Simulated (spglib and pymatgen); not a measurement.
A powder of MnSnO₃ is trigonal.

Simulated powder pattern, Cu Kα, λ = 1.54184 Å (kinematic, ideal powder, no thermal factors, no anomalous dispersion; the 18 strongest lines at most, above 1 %, up to 2θ = 90°):

```
2θ (°)  I/Imax (%)
------  ----------
18.43           28
20.03           18
22.72           32
31.35          100
33.32           96
38.34           33
46.40           40
50.92           50
58.32           37
59.55           33
67.97           13
68.05          7.9
69.97           11
72.45          6.8
77.84          7.5
78.67           12
82.11           11
87.35           12
```

Assign Miller indices and find the cell.

Centring R, a = 5.3779 Å, b = 5.3779 Å, c = 14.4392 Å, α = 90.00°, β = 90.00°, γ = 120.00°. Lines: 18.43° (0003), 20.03° (1 0 -1 1), 22.72° (0 1 -1 2), 31.35° (1 0 -1 4), 33.32° (1 1 -2 0), 38.34° (1 1 -2 3)+(2 -1 -1 3), 46.40° (0 2 -2 4), 50.92° (1 1 -2 6)+(2 -1 -1 6), 58.32° (2 1 -3 4)+(3 -1 -2 4), 59.55° (3 0 -3 0), 67.97° (1 0 -1 10), 68.05° (2 -1 -1 9)+(1 1 -2 9), 69.97° (2 2 -4 0), 72.45° (3 0 -3 6)+(0 3 -3 6), 77.84° (0 2 -2 10), 78.67° (4 -3 -1 4)+(1 3 -4 4), 82.11° (4 -2 -2 6)+(2 2 -4 6), 87.35° (3 -1 -2 10)+(2 1 -3 10). The structure behind the pattern has space group R-3, hexagonal axes (No. 148); the lines alone need not fix it.

Structure: Materials Project mp-20569, relaxed with DFT. (spglib and pymatgen; tolerance 0.01 Å.)
